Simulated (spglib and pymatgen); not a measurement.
Film: LuB2Rh3, P6/mmm (No. 191), a = b = 5.4038 Å, c = 3.1188 Å, α = β = 90.00°, γ = 120.00°.

Substrate: Cu, Fm-3m (No. 225), a = b = c = 3.5774 Å, α = β = γ = 90.00°; face (111).

### Question
Find a small coincidence cell for low-index faces of LuB2Rh3 on Cu (111), and its misfit.

### Answer
This is not unique; one that fits is lattice matching after Zur and McGill, cells up to 250 Å², about 3 % in length and 1 % in angle, strain as put on the film; geometry alone, chemistry at the interface ignored.

```json
[
 {"film face": "(001)", "film meshes": "3", "substrate meshes": "13", "area (Å²)": "72.0", "side 1 (Å)": "9.12", "side 2 (Å)": "9.12", "angle (°)": "60.0", "strain 1 (%)": "-2.6", "strain 2 (%)": "-2.6"},
 {"film face": "(100)", "film meshes": "6", "substrate meshes": "19", "area (Å²)": "105.3", "side 1 (Å)": "11.03", "side 2 (Å)": "11.03", "angle (°)": "60.0", "strain 1 (%)": "+2.1", "strain 2 (%)": "+2.1"},
 {"film face": "(110)", "film meshes": "5", "substrate meshes": "26", "area (Å²)": "144.1", "side 1 (Å)": "9.12", "side 2 (Å)": "15.80", "angle (°)": "90.0", "strain 1 (%)": "-2.6", "strain 2 (%)": "+1.3"},
 {"film face": "(101)", "film meshes": "8", "substrate meshes": "43", "area (Å²)": "238.3", "side 1 (Å)": "11.03", "side 2 (Å)": "21.61", "angle (°)": "89.2", "strain 1 (%)": "-2.0", "strain 2 (%)": "-0.0"}
]
```

Cu: Structure: Materials Project mp-30, relaxed with DFT.

Structure: Materials Project mp-1025024, relaxed with DFT. Analysis: spglib and pymatgen, 0.01 Å.
